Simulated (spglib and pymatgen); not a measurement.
## K2SnBr6: a form to analyse

```cif
data_Br24K8Sn4
_chemical_formula_sum 'K8 Sn4 Br24'
_space_group_name_H-M_alt 'Fm-3m'
_space_group_IT_number 225
_space_group_name_Hall '-F 4 2 3'
_cell_length_a 10.64749
_cell_length_b 10.64749
_cell_length_c 10.64749
_cell_angle_alpha 90.000
_cell_angle_beta 90.000
_cell_angle_gamma 90.000
loop_
_atom_site_label
_atom_site_type_symbol
_atom_site_symmetry_multiplicity
_atom_site_Wyckoff_symbol
_atom_site_fract_x
_atom_site_fract_y
_atom_site_fract_z
_atom_site_occupancy
K1 K 8 c 0.25000 0.25000 0.25000 1
Sn1 Sn 4 a 0.00000 0.00000 0.00000 1
Br1 Br 24 e 0.00000 0.00000 0.24550 1
```

Q: With the formal charges K +1, Sn +4, Br -1, give the electrostatic site potentials and the Ewald energy per formula unit.

A: Ewald energy -87.69 eV per K2SnBr6 (-8460 kJ/mol). Potentials: K (8c) -7.28 V, Sn (4a) -26.66 V, Br (24e) 9.03 V (zero of potential: the cell average). This is the point-charge term alone, without repulsion, polarisation or covalency.

The structure is the DFT-relaxed one (GGA, GGA+U or r2SCAN) of Materials Project entry mp-568333. Analysis: spglib and pymatgen, 0.01 Å.
